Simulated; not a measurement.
**S on Co(0001): change of the work function**

How does S on the fcc site change the work function of Co(0001) as the layer fills?

Program: an electronic-structure code. Level of theory: plane-wave DFT, PBE, built-in PAW (set soft_1); PAW set soft_1. Results are calculated unless marked as measured.

## (1) Starting point

The cell holds 4 atoms: 4 Co. Cell: a = 2.510 Å, b = 2.510 Å, c = 24.107 Å, α = 90.0°, β = 90.0°, γ = 60.0°. Vacuum lies along c.

## (2) The clean slab

The bare slab comes first, as the zero from which every change is counted. The two lowest layers are held at bulk places and the upper ones relax. The dipole correction removes the false field that a one-sided slab makes across the periodic vacuum, so each face gets a flat vacuum level of its own.

Input file input.yaml:

```yaml
crystal:
  lattice:
    - [2.51, 0.0, 0.0]
    - [1.255, 2.1737237635, 0.0]
    - [0.0, 0.0, 24.10683]
  atoms:
    - { symbol: Co, position: [0.6666666667, 0.6666666667, 0.3733381784], spin: 1.7 }
    - { symbol: Co, position: [0.0, 0.0, 0.4577793928], spin: 1.7 }
    - { symbol: Co, position: [0.6666666667, 0.6666666667, 0.5422206072], spin: 1.7 }
    - { symbol: Co, position: [0.0, 0.0, 0.6266618216], spin: 1.7 }
magnetization:
  spin_polarized: true
kpoints:
  mp_grid: { grid: [12, 12, 1] }
hamiltonian:
  xc: pbe
  pseudopotentials: { kind: paw, paw: { folder: soft_1 } }
scf:
  occupations: { method: fermi_dirac, width: 0.1 }
  convergence: { dr2_threshold: 1.0e-08 }
efield:
  axis: 3
  dipole_correction: true
  ramp_position: 0.97
  ramp_width: 0.06
relax:
  f_tol: 0.02
  max_steps: 60
  constraints: [{ sites: [0, 1] }]
output:
  write_potential: true
  write_density: true
  volumetric_format: npy
```

Command:

```
dft run input.yaml --threads 4 --pin off --max-ram 16384MiB --backend cpu --events-out ev --progress --plain --runs-dir out
```

Numbers of over 12 decimals in the logs are rounded to 6 here.

Output:

```text
Engine: dft, aarch64-unknown-linux-gnu
Pseudopotentials: kind: paw
Pseudopotential: Co, paw, valence charge 17, recommended cutoff 420 eV (normal), soft_1/Co.paw
Functional definition: PBE
  parameter kappa = 0.804
  parameter beta = 0.066725
  exchange = pbe_x(kappa = kappa, mu = beta*pi^2/3)
  correlation = pbe_c(beta = beta)
Crystal: 4 atoms, lattice volume = 131.528 Å³
Basis set: ecut = 420 eV, 2559 PW (Γ), exchange–correlation on 36×36×324 points (8 copies of the dense FFT grid, shifted against one another)
Bands: 45, of which v1, the nominal top of the filled ones, is band 34 counted from 1 (33 counted from 0)
Symmetry: 6 space group operations
k-points: 19 of 144 (time reversal used)
Non-local potential: Co, projectors of the file, l = 0: 3, l = 1: 2, l = 2: 3, l = 3: 1
PAW form: soft (Blöchl's): semilocal exchange-correlation on the pseudo side does not see the compensation charge
PAW one-centre angular grid: Co, 590 points (default); XC on 64 Gauss nodes
Initial density: superposition of atomic densities (neutral atoms: chi_scale 0, normalization atom)
Starting moments: Σ|m| = 6.8 μB on 4 of 4 sites
Initial wavefunctions: pseudopotential atomic-orbital guess
Functional: x = pbe(κ = 0.804, μ = 0.219515), c = pbe(β = 0.066725)
SCF iter   1: F=—  HF=-20501.308748 eV  |F-HF|=—  |Δ(HF+E_count)|=         —  Δρ=4.03e-2 (↑1.29e-2 ↓4.03e-2)  dr2=4.93e0  dr2_m=6.35e-1  M=6.866 μB ∫|m|=7.070 μB  β_m=1.00  ethr=3.10e-3  p=0.000 e·Å  D=4.49e-13 V/Å  ΔV_dip=-0.00 eV  dr2_dipole=3.94e-8  V_vac-E_F(+/−)=7.47/7.47 eV  ⟨swp⟩=10.5  Hψ=8803  notcnv=0  defer=11
Mixer restart at iter 1: flushing history
efield: sawtooth ramp at fractional position 0.9700 (set: `efield.ramp_position`, or a place that a band, a saddle search or an elastic batch's reference lends), width 0.0600; the density the first Hamiltonian is built on has a dipole p = 0.000 e·Å; the dipole correction subtracts the counter field D = 4.49e-13 V/Å, which shifts the + side's vacuum level by -0.00 eV against the − side's; the planar-averaged density in the ramp window peaks in size at 2.3e-6 e/Å³
preconditioner: auto → LDOS  [metal: Δε(μ)=0.018 eV  Ē_g=6.900 eV  σ=0.100 eV  W_gap=0.04  n_scr=18 (ndim 8)  ℏωp=19.4 eV  f_vac=0.597  D(μ)=4.77/eV (n_scr^D=18)]
spin=Collinear: LDOS preconditioning applied to the charge; magnetization (m = ρ↑ − ρ↓) channel mixes plain (no charge-response kernel on spin).
SCF iter   2: F=—  HF=-20500.673509 eV  |F-HF|=—  |Δ(HF+E_count)|=   6.35e-1  Δρ=1.78e-2 (↑1.78e-2 ↓7.18e-3)  dr2=8.51e-1  dr2_m=6.60e-2  M=6.897 μB ∫|m|=7.359 μB  β_m=0.34  ethr=3.10e-3  p=-0.000 e·Å  D=-2.81e-5 V/Å  ΔV_dip=0.00 eV  dr2_dipole=1.10e-7  V_vac-E_F(+/−)=6.69/6.69 eV  ⟨swp⟩=2.9  Hψ=3093  notcnv=0  defer=52
density mixer auto → msr1: a metal under ldos (density of states about μ 3.20 of a free-electron gas's, 18 screened modes)
SCF iter   3: F=—  HF=-20501.864020 eV  |F-HF|=—  |Δ(HF+E_count)|=    1.19e0  Δρ=1.03e-2 (↑1.03e-2 ↓4.06e-3)  dr2=2.39e-1  dr2_m=2.67e-2  M=6.921 μB ∫|m|=7.425 μB  β_m=0.59  ethr=1.25e-3  p=-0.000 e·Å  D=-5.76e-6 V/Å  ΔV_dip=0.00 eV  dr2_dipole=5.90e-8  V_vac-E_F(+/−)=6.16/6.16 eV  ⟨swp⟩=2.9  Hψ=2841  notcnv=0  defer=51
SCF iter   4: F=—  HF=-20503.089464 eV  |F-HF|=—  |Δ(HF+E_count)|=         —  Δρ=6.82e-3 (↑6.82e-3 ↓4.02e-3)  dr2=1.06e-1  dr2_m=4.90e-3  M=6.940 μB ∫|m|=7.560 μB  β_m=0.59  ethr=3.51e-4  p=0.000 e·Å  D=3.93e-6 V/Å  ΔV_dip=-0.00 eV  dr2_dipole=2.16e-8  V_vac-E_F(+/−)=5.34/5.34 eV  ⟨swp⟩=3.6  Hψ=3276  notcnv=0  defer=53
SCF iter   5: F=—  HF=-20503.181654 eV  |F-HF|=—  |Δ(HF+E_count)|=   9.22e-2  Δρ=1.79e-3 (↑1.09e-3 ↓1.79e-3)  dr2=1.42e-2  dr2_m=6.32e-4  M=6.873 μB ∫|m|=7.521 μB  β_m=0.73  ethr=1.56e-4  p=0.000 e·Å  D=2.65e-6 V/Å  ΔV_dip=-0.00 eV  dr2_dipole=3.04e-9  V_vac-E_F(+/−)=5.11/5.11 eV  ⟨swp⟩=2.2  Hψ=3044  notcnv=0  defer=53
SCF iter   6: F=—  HF=-20503.184581 eV  |F-HF|=—  |Δ(HF+E_count)|=   2.93e-3  Δρ=1.14e-3 (↑1.14e-3 ↓5.44e-4)  dr2=2.97e-3  dr2_m=2.18e-4  M=6.860 μB ∫|m|=7.523 μB  β_m=0.71  ethr=2.08e-5  p=0.000 e·Å  D=7.66e-6 V/Å  ΔV_dip=-0.00 eV  dr2_dipole=3.03e-8  V_vac-E_F(+/−)=5.03/5.03 eV  ⟨swp⟩=2.2  Hψ=2672  notcnv=0  defer=54
SCF iter   7: F=—  HF=-20503.184347 eV  |F-HF|=—  |Δ(HF+E_count)|=   2.34e-4  Δρ=6.68e-4 (↑4.82e-4 ↓6.68e-4)  dr2=1.43e-3  dr2_m=4.01e-5  M=6.854 μB ∫|m|=7.521 μB  β_m=0.59  ethr=4.36e-6  p=-0.000 e·Å  D=-5.21e-6 V/Å  ΔV_dip=0.00 eV  dr2_dipole=3.20e-8  V_vac-E_F(+/−)=5.00/5.00 eV  ⟨swp⟩=2.5  Hψ=3260  notcnv=0  defer=53
SCF iter   8: F=—  HF=-20503.183999 eV  |F-HF|=—  |Δ(HF+E_count)|=   3.48e-4  Δρ=2.59e-4 (↑9.16e-5 ↓2.59e-4)  dr2=6.61e-5  dr2_m=2.02e-5  M=6.855 μB ∫|m|=7.525 μB  β_m=0.69  ethr=2.10e-6  p=0.000 e·Å  D=1.47e-6 V/Å  ΔV_dip=-0.00 eV  dr2_dipole=3.59e-10  V_vac-E_F(+/−)=4.99/4.99 eV  ⟨swp⟩=2.2  Hψ=2543  notcnv=0  defer=52
SCF iter   9: F=—  HF=-20503.184036 eV  |F-HF|=—  |Δ(HF+E_count)|=   3.74e-5  Δρ=8.33e-5 (↑4.56e-5 ↓8.33e-5)  dr2=2.29e-5  dr2_m=2.78e-6  M=6.854 μB ∫|m|=7.527 μB  β_m=0.63  ethr=9.72e-8  p=-0.000 e·Å  D=-1.67e-6 V/Å  ΔV_dip=0.00 eV  dr2_dipole=4.03e-11  V_vac-E_F(+/−)=4.98/4.98 eV  ⟨swp⟩=3.1  Hψ=3418  notcnv=0  defer=52
SCF iter  10: F=—  HF=-20503.184036 eV  |F-HF|=—  |Δ(HF+E_count)|=   2.82e-7  Δρ=1.96e-5 (↑1.58e-5 ↓1.96e-5)  dr2=5.51e-7  dr2_m=2.47e-7  M=6.854 μB ∫|m|=7.528 μB  β_m=0.75  ethr=3.37e-8  p=0.000 e·Å  D=1.53e-6 V/Å  ΔV_dip=-0.00 eV  dr2_dipole=1.95e-11  V_vac-E_F(+/−)=4.98/4.98 eV  ⟨swp⟩=2.0  Hψ=2363  notcnv=0  defer=52
SCF iter  11: F=—  HF=-20503.184037 eV  |F-HF|=—  |Δ(HF+E_count)|=   1.37e-6  Δρ=1.65e-5 (↑1.04e-5 ↓1.65e-5)  dr2=4.94e-7  dr2_m=4.82e-8  M=6.854 μB ∫|m|=7.528 μB  β_m=0.88  ethr=8.10e-10  p=-0.000 e·Å  D=-1.68e-6 V/Å  ΔV_dip=0.00 eV  dr2_dipole=3.65e-12  V_vac-E_F(+/−)=4.97/4.97 eV  ⟨swp⟩=3.0  Hψ=3488  notcnv=0  defer=52
SCF iter  12: F=—  HF=-20503.184038 eV  |F-HF|=—  |Δ(HF+E_count)|=   4.08e-7  Δρ=8.34e-6 (↑7.41e-6 ↓8.34e-6)  dr2=1.87e-7  dr2_m=1.05e-8  M=6.854 μB ∫|m|=7.528 μB  β_m=0.68  ethr=7.27e-10  p=0.000 e·Å  D=5.40e-6 V/Å  ΔV_dip=-0.00 eV  dr2_dipole=1.10e-8  V_vac-E_F(+/−)=4.97/4.97 eV  ⟨swp⟩=2.3  Hψ=2915  notcnv=0  defer=52
SCF iter  13: F=—  HF=-20503.184038 eV  |F-HF|=—  |Δ(HF+E_count)|=   1.54e-8  Δρ=2.59e-6 (↑2.36e-6 ↓2.59e-6)  dr2=1.09e-8  dr2_m=4.87e-9  M=6.854 μB ∫|m|=7.529 μB  β_m=0.80  ethr=2.75e-10  p=-0.000 e·Å  D=-1.38e-6 V/Å  ΔV_dip=0.00 eV  dr2_dipole=2.03e-9  V_vac-E_F(+/−)=4.97/4.97 eV  ⟨swp⟩=2.5  Hψ=2836  notcnv=0  defer=52
[...]
preconditioner: auto → LDOS  [metal: Δε(μ)=0.007 eV  Ē_g=6.723 eV  σ=0.100 eV  W_gap=0.02  n_scr=12 (ndim 8)  ℏωp=19.4 eV  f_vac=0.612  D(μ)=3.75/eV (n_scr^D=16)]
spin=Collinear: LDOS preconditioning applied to the charge; magnetization (m = ρ↑ − ρ↓) channel mixes plain (no charge-response kernel on spin).
SCF iter   2: F=—  HF=-20503.207839 eV  |F-HF|=—  |Δ(HF+E_count)|=   9.93e-5  Δρ=1.34e-4 (↑1.34e-4 ↓1.11e-4)  dr2=3.09e-4  dr2_m=1.60e-6  M=6.831 μB ∫|m|=7.491 μB  β_m=0.32  ethr=1.62e-6  p=0.002 e·Å  D=2.56e-3 V/Å  ΔV_dip=-0.06 eV  dr2_dipole=1.17e-4  V_vac-E_F(+/−)=4.93/4.99 eV  ⟨swp⟩=2.0  Hψ=2575  notcnv=0  defer=66
density mixer auto → msr1: a metal under ldos (density of states about μ 2.82 of a free-electron gas's, 18 screened modes)
SCF iter   3: F=—  HF=-20503.207838 eV  |F-HF|=—  |Δ(HF+E_count)|=   9.28e-7  Δρ=1.06e-4 (↑1.06e-4 ↓9.12e-5)  dr2=7.90e-5  dr2_m=5.37e-6  M=6.831 μB ∫|m|=7.491 μB  β_m=0.40  ethr=4.54e-7  p=0.002 e·Å  D=2.44e-3 V/Å  ΔV_dip=-0.06 eV  dr2_dipole=2.42e-5  V_vac-E_F(+/−)=4.93/4.99 eV  ⟨swp⟩=1.7  Hψ=1810  notcnv=0  defer=66
SCF iter   4: F=—  HF=-20503.207851 eV  |F-HF|=—  |Δ(HF+E_count)|=   1.30e-5  Δρ=5.86e-5 (↑5.80e-5 ↓5.86e-5)  dr2=2.43e-5  dr2_m=3.15e-6  M=6.832 μB ∫|m|=7.491 μB  β_m=0.46  ethr=1.16e-7  p=0.002 e·Å  D=2.49e-3 V/Å  ΔV_dip=-0.06 eV  dr2_dipole=6.47e-6  V_vac-E_F(+/−)=4.93/4.99 eV  ⟨swp⟩=1.9  Hψ=2235  notcnv=0  defer=66
SCF iter   5: F=—  HF=-20503.207860 eV  |F-HF|=—  |Δ(HF+E_count)|=   9.49e-6  Δρ=4.34e-5 (↑4.34e-5 ↓3.89e-5)  dr2=3.44e-7  dr2_m=1.93e-6  M=6.832 μB ∫|m|=7.492 μB  β_m=0.68  ethr=3.58e-8  p=0.002 e·Å  D=2.55e-3 V/Å  ΔV_dip=-0.06 eV  dr2_dipole=2.21e-8  V_vac-E_F(+/−)=4.93/4.99 eV  ⟨swp⟩=2.1  Hψ=2326  notcnv=0  defer=66
SCF iter   6: F=—  HF=-20503.207864 eV  |F-HF|=—  |Δ(HF+E_count)|=   3.32e-6  Δρ=2.31e-5 (↑2.31e-5 ↓1.07e-5)  dr2=9.61e-7  dr2_m=2.06e-7  M=6.833 μB ∫|m|=7.493 μB  β_m=0.66  ethr=5.06e-10  p=0.002 e·Å  D=2.58e-3 V/Å  ΔV_dip=-0.06 eV  dr2_dipole=5.98e-8  V_vac-E_F(+/−)=4.92/4.99 eV  ⟨swp⟩=3.0  Hψ=3651  notcnv=0  defer=66
SCF iter   7: F=—  HF=-20503.207863 eV  |F-HF|=—  |Δ(HF+E_count)|=   2.55e-8  Δρ=8.63e-6 (↑6.84e-6 ↓8.63e-6)  dr2=3.23e-7  dr2_m=2.79e-8  M=6.833 μB ∫|m|=7.493 μB  β_m=0.63  ethr=5.06e-10  p=0.002 e·Å  D=2.57e-3 V/Å  ΔV_dip=-0.06 eV  dr2_dipole=8.44e-8  V_vac-E_F(+/−)=4.92/4.99 eV  ⟨swp⟩=2.0  Hψ=3000  notcnv=0  defer=66
SCF iter   8: F=—  HF=-20503.207864 eV  |F-HF|=—  |Δ(HF+E_count)|=   5.83e-8  Δρ=3.65e-6 (↑3.65e-6 ↓3.19e-6)  dr2=2.67e-8  dr2_m=8.75e-9  M=6.833 μB ∫|m|=7.493 μB  β_m=0.62  ethr=4.75e-10  p=0.002 e·Å  D=2.57e-3 V/Å  ΔV_dip=-0.06 eV  dr2_dipole=3.29e-9  V_vac-E_F(+/−)=4.92/4.99 eV  ⟨swp⟩=2.1  Hψ=2470  notcnv=0  defer=66
SCF iter   9: F=—  HF=-20503.207864 eV  |F-HF|=—  |Δ(HF+E_count)|=   1.60e-8  Δρ=1.79e-6 (↑1.67e-6 ↓1.79e-6)  dr2=3.58e-9  dr2_m=2.86e-9  M=6.833 μB ∫|m|=7.493 μB  β_m=0.72  ethr=3.93e-11  p=0.002 e·Å  D=2.57e-3 V/Å  ΔV_dip=-0.06 eV  dr2_dipole=2.95e-10  V_vac-E_F(+/−)=4.92/4.99 eV  ⟨swp⟩=3.1  Hψ=3374  notcnv=0  defer=66
SCF iter  10: F=—  HF=-20503.207864 eV  |F-HF|=—  |Δ(HF+E_count)|=   1.52e-8  Δρ=2.02e-6 (↑1.03e-6 ↓2.02e-6)  dr2=1.23e-8  dr2_m=8.29e-10  M=6.833 μB ∫|m|=7.493 μB  β_m=0.63  ethr=5.27e-12  p=0.002 e·Å  D=2.57e-3 V/Å  ΔV_dip=-0.06 eV  dr2_dipole=1.90e-9  V_vac-E_F(+/−)=4.92/4.99 eV  ⟨swp⟩=2.3  Hψ=3025  notcnv=0  defer=66
SCF iter  11: F=-20503.207864 eV  HF=-20503.207864 eV  |F-HF|=4.66e-9  |Δ(HF+E_count)|=   2.89e-9  Δρ=1.36e-6 (↑5.87e-7 ↓1.36e-6)  dr2=5.07e-9  dr2_m=3.48e-10  M=6.833 μB ∫|m|=7.493 μB  ethr=5.27e-12  p=0.002 e·Å  D=2.57e-3 V/Å  ΔV_dip=-0.06 eV  dr2_dipole=6.71e-10  V_vac-E_F(+/−)=4.92/4.99 eV  ⟨swp⟩=6.8  Hψ=10985  notcnv=0
SCF 4 converged in 11 iterations: F = -20503.207864 eV  dr2 = 5.07e-9
relax step   4: F+E_penalty+E_count = -20503.20786359 eV  Δ(F+E_penalty+E_count) = -2.570e-4 eV  max|allowed force component| = 6.540e-3 eV/Å  Δτ_max = 0.0084 Å  (11 SCF iters, accepted)
NSCF: frozen V_eff on 19 k-points
the band table was solved once a step of the walk had ended and its energy, with any forces and stress, was formed, with the checks that follow a solve (9198 applications of the Hamiltonian). They found nothing against the state; the energy, forces and stress were not computed again (output.eigenvalues in the input reference)
WARN: The output density's exchange-correlation potential varies sharply where the density is thin. Do not read a vacuum level from v_tot or v_xc, or from such a field of the output density. On a cell that repeats whose density bears no net charge and no dipole along the vacuum's axis use v_es (v_loc + v_h of the components); under efield.dipole_correction with no amplitude use v_es + v_field, which holds any externa [...]
SCF converged after 11 iterations
Magnetization: 6.8331 μB (37.4165 up, 30.5835 down)
Absolute magnetization: 7.4999 μB (∫|ρ↑−ρ↓|, with the PAW one-centre terms)
Spin contamination: 0.1414 ħ² per cell (⟨S²⟩ above its minimum at these occupations)
Per-site moments (μB) at R_I (Å): [(1.818100, 1.030734), (1.756460, 1.030734), (1.740687, 1.000610), (1.791097, 1.000610)]
Free energy (F): -20503.207864 eV
Harris-Foulkes:  -20503.207864 eV  (|F-HF|=4.66e-9)
Internal energy: -20503.077990 eV  (E = F + TS)
E sigma→0 (E₀):  -20503.142927 eV
Entropy (-TS):   -0.129873 eV (-32.468 meV/atom)
Fermi energy:    2.956981 eV
Dipole field:    D = 0.002616 V/Å  (p = 0.001901 e·Å, saw-weighted, corrected)
Work function:   Φ+ = 4.9240 eV   Φ− = 4.9870 eV
Levels:          The Fermi level and band energies are counted from a zero that moves with the ramp; work functions are not
--- Per-component energies (eV) ---
  E_band       = -2041.579771
  E_kinetic    = 1162.427023
  E_local      = -150620.627817  (includes V_loc(G=0)·N_el)
  E_nonlocal   = 1739.920047
  E_hartree    = 74183.147293
  E_xc         = -365.452886
  E_vxc        = -470.054450  (∫ρ·V_xc dr)
  E_paw        = -6287.849009  (= ΣΔE_a)
  E_vpaw       = -2219.548606  (= ΣTr[D̂ρ^β])
  E_aug_tail   = -0.000079  (compensation charges beyond the density's cutoff)
  E_efield     = 0.000002  (sawtooth field / dipole correction)
  E_vefield    = 0.003161  (∫n·V_field dr)
  E_ewald      = 59685.357435
  E_smearing   = -0.129873  (= −TS)
  E_closure    = 0.000000  (closes the sum)
  Σ components = -20503.207864   (vs F -20503.207864, Δ=0.00e0)
--- Forces (eV/Å), atoms counted from 1 ---
  atom   1  Co     0.00000000     0.00000000     0.50182371
  atom   2  Co    -0.00000000     0.00000000    -0.49934403
  atom   3  Co     0.00000000    -0.00000000     0.00404317
  atom   4  Co    -0.00000000    -0.00000000    -0.00654042
  max |Σ_I F_I| component: 1.76e-5 eV/Å
--- Band table (eV; the first three rows and the last of 38) ---
  k-point 0 ↑: bands = [... 30 lower, 0.6055, 1.1344, 1.1344, 1.5284, 1.5284, 1.8876, 1.8876, 2.0281, ... 7 higher]
  k-point 1 ↑: bands = [... 30 lower, 0.6961, 1.0423, 1.1044, 1.3879, 1.5066, 1.5381, 1.7933, 1.8872, ... 7 higher]
  k-point 2 ↑: bands = [... 30 lower, 0.8066, 0.9438, 1.0360, 1.1469, 1.4410, 1.4754, 1.8835, 2.0856, ... 7 higher]
  k-point 18 ↓: bands = [... 30 lower, 3.1155, 3.7221, 3.7516, 3.8056, 3.9147, 3.9581, 8.5183, 8.9049, ... 7 higher]
--- Relaxed structure (4 steps of the walk, 4 accepted, 0 SCFs on fresh bases) ---
  F+E_penalty+E_count = -20503.20786359 eV   max|allowed force component| = 6.540e-3 eV/Å
  atoms:
    - { symbol: Co, position: [0.666667, 0.666667, 0.373338] }
    - { symbol: Co, position: [0.0, 0.0, 0.4577793928] }
    - { symbol: Co, position: [0.666667, 0.666667, 0.542622] }
    - { symbol: Co, position: [-4.1191912703873556e-18, 0, 0.623316] }
```

Elapsed: 35 s, on 4 threads of Arm Neoverse V1, shared host; peak memory 0.53 GiB; 2.2 min of CPU time.

Step by step:

```csv
step,energy less that of the first step (eV),largest force component (eV/Å)
1,0.0000,0.4884
2,-0.0156,0.3159
3,-0.0236,0.0610
4,-0.0238,0.0065
```

Forces are held to the 6 operations that the run works with; a distortion that breaks them can't arise in this run.

The atoms that moved most (Å):

```csv
atom,dx,dy,dz,length
Co4,0.000,0.000,-0.081,0.081
Co3,0.000,0.000,0.010,0.010
```

The relaxed structure:

```cif
data_structure
_symmetry_space_group_name_H-M 'P 1'
_symmetry_Int_Tables_number 1
_cell_length_a 2.5100
_cell_length_b 2.5100
_cell_length_c 24.1068
_cell_angle_alpha 90.000
_cell_angle_beta 90.000
_cell_angle_gamma 60.000
_cell_volume 131.53
loop_
_atom_site_label
_atom_site_type_symbol
_atom_site_fract_x
_atom_site_fract_y
_atom_site_fract_z
_atom_site_occupancy
Co1 Co 0.66667 0.66667 0.37334 1
Co2 Co 0.00000 0.00000 0.45778 1
Co3 Co 0.66667 0.66667 0.54262 1
Co4 Co 0.00000 0.00000 0.62332 1
```

This step gave:

* energy at zero smearing: -20503.1429 eV
* total moment: 6.833 μB
* site moments: 1.818, 1.756, 1.741, 1.791 μB
* work function, upper face: 4.924 eV
* work function, lower face: 4.987 eV
* dipole along the normal: 0.001901 e·Å
* step between the vacuum levels: -0.06303 eV

Running mean over 2.03561 Å of the planar mean; the ramp of the sawtooth is left out. The electron's electrostatic potential energy less the Fermi level by z:

```csv
z (Å),electron's electrostatic potential energy less the Fermi level (eV)
3.0,4.99
3.5,4.99
4.0,4.99
4.5,4.99
5.0,4.98
5.5,4.97
6.0,4.92
6.5,4.76
7.0,4.21
7.5,1.86
8.0,-3.22
8.5,-8.08
9.0,-9.85
9.5,-10.0
10.0,-10.1
10.5,-10.1
11.0,-10.1
11.5,-10.1
12.0,-10.0
12.5,-10.1
13.0,-10.2
13.5,-10.6
14.0,-11.0
14.5,-10.7
15.0,-10.00
15.5,-8.28
16.0,-3.53
16.5,1.63
17.0,4.09
17.5,4.69
18.0,4.86
18.5,4.91
19.0,4.92
19.5,4.92
20.0,4.92
20.5,4.92
21.0,4.92
```

Site moment by atom:

```csv
atom,site moment (μB)
Co1,1.82
Co2,1.76
Co3,1.74
Co4,1.79
```

The relaxation took 4 steps and lowered the energy by 0.024 eV; the largest force on the free atoms ends at 0.0065 eV/Å.

The work function of the upper face is 4.92 eV.

(Continued in part 2 of 4.)

[Logs are printed without paths, hosts, clocks, repeated set-up lines and the standing remarks that a program may print on its own settings, such as how far it seeks lower states.]

[Hosts, paths, dates, database ids (printed as entryN), source tags and the programs' standing remarks are cut or masked in the printed files.]

[Maps of the electrostatic potential energy from the program leave out the sawtooth potential of an applied field or a dipole correction, so their vacuum need not be flat; planar profiles and work functions include it.]
